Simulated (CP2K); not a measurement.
Consider methylthiooxirane at its PBE geometry (Å).

```xyz
11

C     1.8868   -0.2460    0.1566
S     0.6986   -0.2696   -1.2154
C    -0.8056   -0.4205   -0.2414
C    -1.6802    0.7390    0.0295
O    -2.0173   -0.2488   -0.9855
H     1.7774    0.6565    0.7712
H     1.7862   -1.1420    0.7835
H     2.8854   -0.2490   -0.2968
H    -0.8083   -1.2666    0.4570
H    -1.3864    1.7153   -0.3630
H    -2.3366    0.7316    0.9045
```

Method: CP2K XAS_TDP, all-electron GAPW, PBEh(45%), aug-cc-pVDZ, TDA, no relativity.

Predict the bright core excitations at the C K edge.

Leading lines: C1 283.88 eV, C3 285.19 eV and C4 284.51 eV. The leading line of an atom is its first one with 35 % of the strongest within 2.5 eV of its lowest line over the strength cut. 

The first six lines of each atom with a strength over 0.0015:

| atom | energy (eV) | states | strength, one atom |
| --- | --- | --- | --- |
| C1 (bonded to S and 3 H) | 283.88 | 1 | 0.0333 |
|  | 284.56 | 1 | 0.0144 |
|  | 285.21 | 1 | 0.0220 |
|  | 285.30 | 1 | 0.0223 |
|  | 286.03 | 1 | 0.0018 |
|  | 286.19 | 1 | 0.0042 |
| C3 (bonded to C, O, S and H) | 285.19 | 1 | 0.0421 |
|  | 285.95 | 1 | 0.0503 |
|  | 286.33 | 1 | 0.0118 |
|  | 286.73 | 1 | 0.0110 |
|  | 287.56 | 1 | 0.0023 |
|  | 287.82 | 1 | 0.0034 |
| C4 (bonded to C, O and 2 H) | 284.51 | 1 | 0.0469 |
|  | 285.53 | 1 | 0.0099 |
|  | 285.78 | 1 | 0.0137 |
|  | 286.08 | 1 | 0.0169 |
|  | 286.62 | 1 | 0.0038 |
|  | 287.11 | 1 | 0.0063 |

Lines are vertical, at one geometry, with no vibrational structure. Without a correction of the core level, line positions, and the gaps between valence and Rydberg lines, follow the share of exact exchange. At this level such K lines come out 3 to 6 eV under measured ones. These values hold no scalar relativity, about 0.1 eV for C 1s. Rydberg lines, and the discretised continuum above threshold, depend on the basis and the box.

The run (CP2K, core-level spectrum, PBEh(45%), all-electron, C3H6OS, 11 atoms, basis aug-cc-pVDZ) took 72 s on 2 threads of Arm Neoverse V2, shared host.

[Banner, clock and machine lines of the logs are left out without a mark of their own.]

[Logs are printed without paths, hosts, clocks, repeated set-up lines and the standing remarks that a program may print on its own settings, such as how far it seeks lower states.]

[Hosts, paths, dates, database ids (printed as entryN), source tags and the programs' standing remarks are cut or masked in the printed files.]
